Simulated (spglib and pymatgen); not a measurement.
Space group Pnma (No. 62); a = 8.9202 Å, b = 5.5167 Å, c = 9.9271 Å, α = 90.00°, β = 90.00°, γ = 90.00°

| atom | site | symmetry | x | y | z |
|---|---|---|---|---|---|
| Rb | 4c | .m. | 0.0010 | 0.2500 | 0.3189 |
| Mg | 4c | .m. | 0.1747 | 0.7500 | 0.0815 |
| P | 4c | .m. | 0.2126 | 0.2500 | 0.9149 |
| O | 4c | .m. | 0.2235 | 0.7500 | 0.2704 |
| O | 4c | .m. | 0.0401 | 0.2500 | 0.9115 |
| O | 8d | 1 | 0.2286 | 0.5216 | 0.4903 |

The cell is strained by -3 % along [010]; perpendicular directions and fractional coordinates are kept.

Question: What space group results, and how do the sites split?

Answer: Orthorhombic, point group mmm (order 8, from 8), Pearson symbol oP28. Geometry alone; nothing is said of energy. Sites in one of the equivalent settings:

Space group Pnma (No. 62); a = 8.9202 Å, b = 5.3512 Å, c = 9.9271 Å, α = β = γ = 90.00°

| atom | site | symmetry | x | y | z |
|---|---|---|---|---|---|
| Rb | 4c | .m. | 0.0010 | 0.2500 | 0.3189 |
| Mg | 4c | .m. | 0.1747 | 0.7500 | 0.0815 |
| P | 4c | .m. | 0.2126 | 0.2500 | 0.9149 |
| O | 4c | .m. | 0.2235 | 0.7500 | 0.2704 |
| O | 4c | .m. | 0.0401 | 0.2500 | 0.9115 |
| O | 8d | 1 | 0.2286 | 0.5216 | 0.4903 |

Structure: Materials Project mp-1193749, relaxed with DFT. (spglib and pymatgen; tolerance 0.01 Å.)
